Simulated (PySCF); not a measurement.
Gas-phase reaction: 2 Si2H5 + 3 C4H10 (n-butane) ⇌ 4 (CH3)3Si + 4 H

Method: PySCF energies (xtb for GFN2) plus ideal-gas RRHO corrections (1 bar). S°(298 K) at PBE0/def2-TZVP differs from the NASA 1993 table for C4H10 (n-butane) (-9 J/mol/K); whether the harmonic model or the table's entry is off was not settled. † marks an energy on the PBE0/def2-TZVP geometry and frequencies; other levels use their own. 6-31G* has spherical d functions here. Open shells (unrestricted): Si2H5 (multiplicity 2), (CH3)3Si (multiplicity 2), H (multiplicity 2); the rest are closed-shell singlets. GFN2 has no spin-polarisation term. B3LYP is the form with VWN-RPA correlation. Si2H5, (CH3)3Si: computed as isolated molecules; such fragments, hydroxides, amides, oligomers or adducts are transient or little studied in the gas. The harmonic model lacks anharmonicity and excited electronic states, which grow with temperature; levels with a mode under 35 cm⁻¹ are left out. Internal rotation in Si2H5, C4H10 (n-butane), (CH3)3Si is treated as a harmonic vibration of one conformer, which makes the entropy rough.

ΔH° and ΔS° at 298 K: B3LYP/def2-TZVP† 914 kJ, 323 J/K; GFN2-xTB 1688 kJ, 346 J/K; HF/6-31G* 740 kJ, 324 J/K; HF/def2-TZVP† 692 kJ, 323 J/K.

Q: With the heat capacities included, give log10 K (1 bar) at 1200, 1600, 1800, 2000, 2500 K from B3LYP/def2-TZVP†, GFN2-xTB, HF/6-31G*, HF/def2-TZVP†.

A: 
| T (K) | B3LYP/def2-TZVP† | GFN2-xTB | HF/6-31G* | HF/def2-TZVP† |
|---|---|---|---|---|
| 1200 | -20.1 | -53.2 | -12.4 | -10.4 |
| 1600 | -9.6 | -34.4 | -3.7 | -2.3 |
| 1800 | -6.0 | -28.1 | -0.7 | 0.4 |
| 2000 | -3.2 | -23.1 | 1.6 | 2.6 |
| 2500 | 1.9 | -14.0 | 5.8 | 6.5 |
